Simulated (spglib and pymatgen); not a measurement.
```cif
data_N4O4Se8Tb12
_chemical_formula_sum 'Tb12 Se8 N4 O4'
_space_group_name_H-M_alt 'C2/m'
_space_group_IT_number 12
_space_group_name_Hall '-C 2y'
_cell_length_a 15.60452
_cell_length_b 3.93903
_cell_length_c 9.76546
_cell_angle_alpha 90.000
_cell_angle_beta 97.375
_cell_angle_gamma 90.000
loop_
_atom_site_label
_atom_site_type_symbol
_atom_site_symmetry_multiplicity
_atom_site_Wyckoff_symbol
_atom_site_fract_x
_atom_site_fract_y
_atom_site_fract_z
_atom_site_occupancy
Tb1 Tb 4 i 0.39144 0.00000 0.05418 1
Tb2 Tb 4 i 0.04389 0.00000 0.26057 1
Tb3 Tb 4 i 0.19765 0.00000 0.67488 1
Se1 Se 4 i 0.21207 0.00000 0.15010 1
Se2 Se 4 i 0.37104 0.00000 0.52635 1
N1 N 4 i 0.09810 0.00000 0.81288 1
O1 O 4 i 0.03581 0.50000 0.13978 1
```

**Question.** Compute the powder pattern for neutron radiation (λ = 1.5401 Å).

**Answer.** Simulated powder pattern, neutron, λ = 1.5401 Å (kinematic, ideal powder, no thermal factors, coherent scattering alone; the 30 strongest lines at most, above 1 %, up to 2θ = 90°):

```
2θ (°)  d (Å)  I/Imax (%)             hkl
------  -----  ----------  --------------
9.12    9.685          22           (001)
27.57   3.232          38        (-4 0 2)
27.60   3.228          12           (003)
29.26   3.049          14        (-3 1 1)
30.23   2.953         100           (112)
35.29   2.540          38           (312)
36.89   2.434          15           (510)
37.17   2.416          19           (601)
37.29   2.408          24        (-6 0 2)
41.69   2.164          14           (602)
45.49   1.992          93        (-3 1 4)
46.03   1.970          53           (020)
46.69   1.943          12           (404)
47.08   1.928          25           (710)
54.50   1.682          22        (-4 2 2)
56.68   1.622          18        (-2 0 6)
58.37   1.579          18           (713)
60.58   1.527          17           (621)
60.67   1.525          21        (-6 2 2)
62.39   1.487          22        (-9 1 3)
63.83   1.457          14           (622)
64.35   1.446          18           (515)
67.22   1.391          12           (316)
67.65   1.383          14           (424)
75.37   1.260          22           (132)
75.70   1.255          14           (914)
75.90   1.252          24        (-2 2 6)
79.81   1.200          16        (-9 1 6)
83.68   1.154          13  (-6 0 8)+(824)
84.86   1.141          38        (-3 3 4)
```

Coordinates from mp-1104046 of the Materials Project (computed, not measured). Analysis: spglib and pymatgen, 0.01 Å.
